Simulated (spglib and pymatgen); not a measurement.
```
CELL_PARAMETERS angstrom
      2.13349    -9.26016     0.00000
      2.13349     9.26016     0.00000
      0.00000     0.00000    15.84672
ATOMIC_POSITIONS crystal
  Tb 0.32040 0.67960 0.50810
  Tb 0.67960 0.32040 0.00810
  Tb 0.53290 0.46710 0.82120
  Tb 0.46710 0.53290 0.32120
  Tb 0.67230 0.32770 0.36660
  Tb 0.32770 0.67230 0.86660
  Tb 0.46670 0.53330 0.05070
  Tb 0.53330 0.46670 0.55070
  Zn 0.07480 0.92520 0.10450
  Zn 0.92520 0.07480 0.60450
  Zn 0.79010 0.20990 0.67800
  Zn 0.20990 0.79010 0.17800
  Zn 0.35310 0.64690 0.18270
  Zn 0.64690 0.35310 0.68270
  Zn 0.06860 0.93140 0.26830
  Zn 0.93140 0.06860 0.76830
  Zn 0.84440 0.15560 0.32370
  Zn 0.15560 0.84440 0.82370
  Ge 0.06790 0.93210 0.95000
  Ge 0.93210 0.06790 0.45000
  Ge 0.72430 0.27570 0.82180
  Ge 0.27570 0.72430 0.32180
  Ge 0.06990 0.93010 0.42620
  Ge 0.93010 0.06990 0.92620
  Ge 0.61560 0.38440 0.18630
  Ge 0.38440 0.61560 0.68630
  Ge 0.05910 0.94090 0.68640
  Ge 0.94090 0.05910 0.18640
  Ge 0.71160 0.28840 0.54440
  Ge 0.28840 0.71160 0.04440
```

Convert this structure to an XYZ file.


```xyz
30
Lattice="2.1335 -9.2602 0.0000 2.1335 9.2602 0.0000 0.0000 0.0000 15.8467" Properties=species:S:1:pos:R:3 pbc="T T T"
Tb     2.1335     3.3262     8.0517
Tb     2.1335    -3.3262     0.1284
Tb     2.1335    -0.6093    13.0133
Tb     2.1335     0.6093     5.0900
Tb     2.1335    -3.1911     5.8094
Tb     2.1335     3.1911    13.7328
Tb     2.1335     0.6167     0.8034
Tb     2.1335    -0.6167     8.7268
Zn     2.1335     7.8748     1.6560
Zn     2.1335    -7.8748     9.5793
Zn     2.1335    -5.3727    10.7441
Zn     2.1335     5.3727     2.8207
Zn     2.1335     2.7206     2.8952
Zn     2.1335    -2.7206    10.8186
Zn     2.1335     7.9897     4.2517
Zn     2.1335    -7.9897    12.1750
Zn     2.1335    -6.3784     5.1296
Zn     2.1335     6.3784    13.0529
Ge     2.1335     8.0026    15.0544
Ge     2.1335    -8.0026     7.1310
Ge     2.1335    -4.1541    13.0228
Ge     2.1335     4.1541     5.0995
Ge     2.1335     7.9656     6.7539
Ge     2.1335    -7.9656    14.6772
Ge     2.1335    -2.1409     2.9522
Ge     2.1335     2.1409    10.8756
Ge     2.1335     8.1656    10.8772
Ge     2.1335    -8.1656     2.9538
Ge     2.1335    -3.9189     8.6270
Ge     2.1335     3.9189     0.7036
```

The structure is the DFT-relaxed one (GGA, GGA+U or r2SCAN) of Materials Project entry mp-567401. By spglib and pymatgen, symprec 0.01 Å.
